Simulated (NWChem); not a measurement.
```json
[
 {"": "A", "SMILES": "[PbH][SH]", "formula": "PbH2S, singlet", "geometry optimised at": "PBE0/def2-SVP"},
 {"": "B", "SMILES": "[Pb]([Br])[SH]", "formula": "PbHSBr, singlet", "geometry optimised at": "PBE0/def2-SVP"},
 {"": "C", "SMILES": "O=C=[N][GaH2]", "formula": "CH2GaNO", "geometry optimised at": "PBE0/def2-SVP"},
 {"": "D", "SMILES": "[SiH3][Cd][SiH3]", "formula": "CdSi2H6", "geometry optimised at": "PBE0/def2-SVP"}
]
```

### Question
Rank by vertical ionisation energy (ΔSCF), lowest first, as NWChem gives it at CAM-B3LYP/def2-SVP; def2 core potentials past Kr. Flexible species stand in one conformer each, which need not be the lowest.

### Answer
D (8.61 eV), A (9.10 eV), B (9.33 eV), C (10.41 eV)
